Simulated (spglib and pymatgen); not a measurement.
ZnH₃CNO₃ in Pna2₁

Space group Pna2₁ (No. 33); a = 9.3543 Å, b = 7.4940 Å, c = 5.3238 Å, α = β = γ = 90.00°

| atom | site | symmetry | x | y | z |
|---|---|---|---|---|---|
| Zn | 4a | 1 | 0.3525 | 0.3250 | 0.2577 |
| H | 4a | 1 | 0.1118 | 0.5455 | 0.0513 |
| H | 4a | 1 | 0.0379 | 0.3589 | 0.4577 |
| H | 4a | 1 | 0.0596 | 0.7331 | 0.1840 |
| C | 4a | 1 | 0.1191 | 0.1481 | 0.0170 |
| N | 4a | 1 | 0.0639 | 0.6655 | 0.0171 |
| O | 4a | 1 | 0.0154 | 0.8862 | 0.4869 |
| O | 4a | 1 | 0.1572 | 0.2880 | 0.1410 |
| O | 4a | 1 | 0.2139 | 0.0467 | 0.9210 |

Task: List all atoms of the conventional cell.

Result: 36 atoms, in fractional coordinates:

```csv
atom,x,y,z
Zn,0.1475,0.8250,0.7577
Zn,0.3525,0.3250,0.2577
Zn,0.6475,0.6750,0.7577
Zn,0.8525,0.1750,0.2577
H,0.1118,0.5455,0.0513
H,0.3882,0.0455,0.5513
H,0.6118,0.9545,0.0513
H,0.8882,0.4545,0.5513
H,0.0379,0.3589,0.4577
H,0.4621,0.8589,0.9577
H,0.5379,0.1411,0.4577
H,0.9621,0.6411,0.9577
H,0.0596,0.7331,0.1840
H,0.4404,0.2331,0.6840
H,0.5596,0.7669,0.1840
H,0.9404,0.2669,0.6840
C,0.1191,0.1481,0.0170
C,0.3809,0.6481,0.5170
C,0.6191,0.3519,0.0170
C,0.8809,0.8519,0.5170
N,0.0639,0.6655,0.0171
N,0.4361,0.1655,0.5171
N,0.5639,0.8345,0.0171
N,0.9361,0.3345,0.5171
O,0.0154,0.8862,0.4869
O,0.4846,0.3862,0.9869
O,0.5154,0.6138,0.4869
O,0.9846,0.1138,0.9869
O,0.1572,0.2880,0.1410
O,0.3428,0.7880,0.6410
O,0.6572,0.2120,0.1410
O,0.8428,0.7120,0.6410
O,0.2139,0.0467,0.9210
O,0.2861,0.5467,0.4210
O,0.7139,0.4533,0.9210
O,0.7861,0.9533,0.4210
```

Structure: Materials Project mp-604229, relaxed with DFT. Worked out with spglib and pymatgen to 0.01 Å.
